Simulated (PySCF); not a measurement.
C₂H₁₁FSi₃. Atoms are numbered in the order given.

```xyz
17

F     -2.0626     1.8909    -0.0029
C     -1.5080     0.6193     0.2724
Si    -2.3660    -0.6380    -0.8719
Si     0.3852     0.7666     0.0923
C      1.2127    -0.8762     0.5092
Si     3.1010    -0.8770     0.4388
H     -1.7471     0.3638     1.3230
H     -2.0274    -0.3352    -2.2903
H     -3.8415    -0.5645    -0.6846
H     -1.8862    -2.0108    -0.5331
H      0.8598     1.8427     1.0086
H      0.6933     1.1607    -1.3117
H      0.8412    -1.6504    -0.1848
H      0.9036    -1.1850     1.5237
H      3.5638    -0.4985    -0.9283
H      3.6521     0.1070     1.4158
H      3.6400    -2.2293     0.7681
```

The structure is a stationary point at B3LYP-D3(BJ)/def2-SVP. The structure was generated by enumeration; whether it is a known compound was not checked. The values are those of a single conformer.

These are CAM-B3LYP/def2-TZVP in PySCF values and carry that method's errors.

ESP charges are fitted to the potential on shells at 1.4 to 2.0 van der Waals radii. Atomic charges (e):

```tsv
atom	meta-Löwdin	ESP fit	Mulliken
F1	-0.34	?	-0.25
C2	-0.25	?	-0.03
Si3	0.51	0.24	0.19
Si4	0.66	0.37	0.25
C5	-0.69	-0.46	-0.47
Si6	0.52	0.30	0.23
H7	0.12	0.13	0.10
H8	-0.09	?	-0.03
H9	-0.09	?	-0.03
H10	-0.10	?	-0.05
H11	-0.10	?	-0.03
H12	-0.11	?	-0.03
H13	0.13	?	0.15
H14	0.13	?	0.14
H15	-0.10	-0.07	-0.04
H16	-0.10	-0.07	-0.04
H17	-0.10	-0.08	-0.05
```

Question: Complete the blanks. (The exact figures need the calculation; the answer reports its results.)

Answer: 
- F1, ESP fit: -0.21
- C2, ESP fit: -0.12
- H8, ESP fit: -0.04
- H9, ESP fit: -0.05
- H10, ESP fit: -0.09
- H11, ESP fit: -0.08
- H12, ESP fit: -0.08
- H13, ESP fit: 0.16
- H14, ESP fit: 0.15

Computed Mayer and Wiberg (Löwdin basis) orders of the bonds:
```json
[
 {"bond": "F1–C2", "Mayer": "0.90", "Wiberg": "1.55"},
 {"bond": "C2–Si3", "Mayer": "0.95", "Wiberg": "1.14"},
 {"bond": "C2–Si4", "Mayer": "0.95", "Wiberg": "1.08"},
 {"bond": "Si4–C5", "Mayer": "0.95", "Wiberg": "1.16"},
 {"bond": "C5–Si6", "Mayer": "0.97", "Wiberg": "1.21"},
 {"bond": "C2–H7", "Mayer": "0.91", "Wiberg": "0.84"},
 {"bond": "Si3–H8", "Mayer": "0.96", "Wiberg": "0.95"},
 {"bond": "Si3–H9", "Mayer": "0.97", "Wiberg": "0.95"},
 {"bond": "Si3–H10", "Mayer": "0.95", "Wiberg": "0.95"},
 {"bond": "Si4–H11", "Mayer": "0.97", "Wiberg": "0.91"},
 {"bond": "Si4–H12", "Mayer": "0.97", "Wiberg": "0.91"},
 {"bond": "C5–H13", "Mayer": "0.93", "Wiberg": "0.84"},
 {"bond": "C5–H14", "Mayer": "0.93", "Wiberg": "0.84"},
 {"bond": "Si6–H15", "Mayer": "0.96", "Wiberg": "0.95"},
 {"bond": "Si6–H16", "Mayer": "0.96", "Wiberg": "0.95"},
 {"bond": "Si6–H17", "Mayer": "0.96", "Wiberg": "0.95"}
]
```
